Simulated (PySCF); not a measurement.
Gas-phase reaction: 3 GeH2F2 → 2 GeH3 + GeF2 + 4 F

Energies from PySCF, thermal terms from the rigid-rotor harmonic-oscillator model, ideal gas at 1 bar. † marks an energy on the PBE0/def2-TZVP geometry and frequencies; other levels use their own. MP2 and CCSD(T) freeze the core. 6-31G* has spherical d functions here. Open shells (unrestricted): GeH3 (multiplicity 2), F (multiplicity 2, electronic degeneracy 6); the rest are closed-shell singlets. Spin-orbit splitting is ignored; it lowers the true energy and changes the entropy of F. B3LYP is the form with VWN-RPA correlation. Ge: all electrons, no relativistic terms. GeH2F2, GeH3: computed as isolated molecules; such fragments, hydroxides, amides, oligomers or adducts are transient or little studied in the gas. MP2 isn't extrapolated to the basis-set limit; its ΔH°(298 K) is 1915.7 kJ in def2-SVP and 2022.1 kJ in def2-TZVPP. CCSD(T) isn't extrapolated to the basis-set limit; its ΔH°(298 K) is 1789.1 kJ in def2-SVP and 1891.7 kJ in def2-TZVPP. The harmonic model lacks anharmonicity and excited electronic states, which grow with temperature; levels with a mode under 35 cm⁻¹ are left out.

ΔH° and ΔS° at 298 K: B3LYP/6-31G* 1823 kJ, 541 J/K; CCSD(T)/def2-SVP† 1789 kJ, 541 J/K; HF/def2-TZVP† 1360 kJ, 541 J/K; MP2/def2-TZVPP† 2022 kJ, 541 J/K; PBE/def2-SVP 1941 kJ, 539 J/K.

Problem. With the heat capacities included, give log10 K (1 bar) at 800, 1000, 1200, 1400, 2000 K from B3LYP/6-31G*, CCSD(T)/def2-SVP†, HF/def2-TZVP†, MP2/def2-TZVPP†, PBE/def2-SVP.

Solution. 
```json
[
 {"T (K)": "800", "B3LYP/6-31G*": "-90.5", "CCSD(T)/def2-SVP†": "-88.3", "HF/def2-TZVP†": "-60.3", "MP2/def2-TZVPP†": "-103.5", "PBE/def2-SVP": "-98.3"},
 {"T (K)": "1000", "B3LYP/6-31G*": "-66.7", "CCSD(T)/def2-SVP†": "-64.9", "HF/def2-TZVP†": "-42.5", "MP2/def2-TZVPP†": "-77.1", "PBE/def2-SVP": "-72.9"},
 {"T (K)": "1200", "B3LYP/6-31G*": "-50.8", "CCSD(T)/def2-SVP†": "-49.3", "HF/def2-TZVP†": "-30.6", "MP2/def2-TZVPP†": "-59.5", "PBE/def2-SVP": "-56.0"},
 {"T (K)": "1400", "B3LYP/6-31G*": "-39.4", "CCSD(T)/def2-SVP†": "-38.2", "HF/def2-TZVP†": "-22.2", "MP2/def2-TZVPP†": "-46.9", "PBE/def2-SVP": "-44.0"},
 {"T (K)": "2000", "B3LYP/6-31G*": "-19.1", "CCSD(T)/def2-SVP†": "-18.2", "HF/def2-TZVP†": "-7.0", "MP2/def2-TZVPP†": "-24.3", "PBE/def2-SVP": "-22.3"}
]
```
